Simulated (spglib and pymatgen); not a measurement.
```xyz
5
Lattice="3.8289 0.0000 0.0000 0.0000 3.8289 0.0000 0.0000 0.0000 3.8289" Properties=species:S:1:pos:R:3 pbc="T T T"
Mn     0.0000     1.9144     1.9144
Mn     1.9144     0.0000     1.9144
Mn     1.9144     1.9144     0.0000
Cu     0.0000     0.0000     0.0000
N      1.9144     1.9144     1.9144
```

Question: Reduce this cell to its standard setting and name the space group.

Answer: Cubic, point group m-3m, Pearson symbol cP5, anti-perovskite structure; the primitive cell holds 5 atoms. Sites, in one of the equivalent choices of origin:

Space group Pm-3m (No. 221); a = b = c = 3.8289 Å, α = β = γ = 90.00°

| atom | site | symmetry | x | y | z |
|---|---|---|---|---|---|
| Mn | 3c | 4/mm.m | 0.0000 | 0.5000 | 0.5000 |
| Cu | 1a | m-3m | 0.0000 | 0.0000 | 0.0000 |
| N | 1b | m-3m | 0.5000 | 0.5000 | 0.5000 |

Coordinates from mp-510380 of the Materials Project (computed, not measured). By spglib and pymatgen, symprec 0.01 Å.
